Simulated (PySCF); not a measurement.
Gas-phase reaction: Al2O + F2O ⇌ 2 AlOF

Computed with PySCF (xtb for GFN2) and rigid-rotor harmonic-oscillator thermochemistry at 1 bar. 'Table' is the NASA 1993 thermochemical table (part measured, part estimated). After a fit of one offset per element over all species, the range-separated, M06-2X, PBE0/def2-QZVP and CCSD(T)/def2-TZVPP enthalpies, where run, lie to one side of the table for Al2O (-34 kJ/mol), AlOF (+153 kJ/mol): a fault of the table's entry, another state or a shared error of the levels is possible; this was not checked at source. S°(298 K) at PBE0/def2-TZVP differs from the NASA 1993 table for Al2O (+6 J/mol/K), AlOF (+8 J/mol/K); whether the harmonic model or the table's entry is off was not settled. † marks an energy on the PBE0/def2-TZVP geometry and frequencies; other levels use their own. CCSD(T) freezes the core. All species are closed-shell singlets. B3LYP is the form with VWN-RPA correlation. For this reaction the table lies outside the span of B3LYP, CCSD(T), M06-2X, MP2, PBE0, r2SCAN, ωB97M-V, ωB97X-V in their largest bases here; which side is off was not settled. CCSD(T) isn't extrapolated to the basis-set limit; its ΔH°(298 K) is -665.3 kJ in def2-SVP and -724.1 kJ in def2-TZVPP. The harmonic model lacks anharmonicity and excited electronic states, which grow with temperature; levels with a mode under 35 cm⁻¹ are left out. Soft modes under 120 cm⁻¹ make the harmonic entropy rough for Al2O. The table's entry may be an old estimate for Al2O, F2O, AlOF (not checked at source). Warning, large T1 diagnostic: Al2O, AlOF (CCSD(T)/def2-SVP†).

log10 K (1 bar standard state):

```tsv
T (K)	table	B3LYP/def2-TZVP†	BLYP/def2-TZVP†	CCSD(T)/def2-SVP†	GFN2-xTB
600	89.4	60.0	59.5	57.2	83.3
800	66.8	44.8	44.5	42.8	62.4
1200	44.1	29.7	29.5	28.3	41.4
1800	29.0	19.7	19.5	18.7	27.5
2000	26.0	17.6	17.5	16.8	24.7
```
Ten kJ in ΔG° is worth 0.87 decades in K at 600 K and 0.26 at 2000 K.
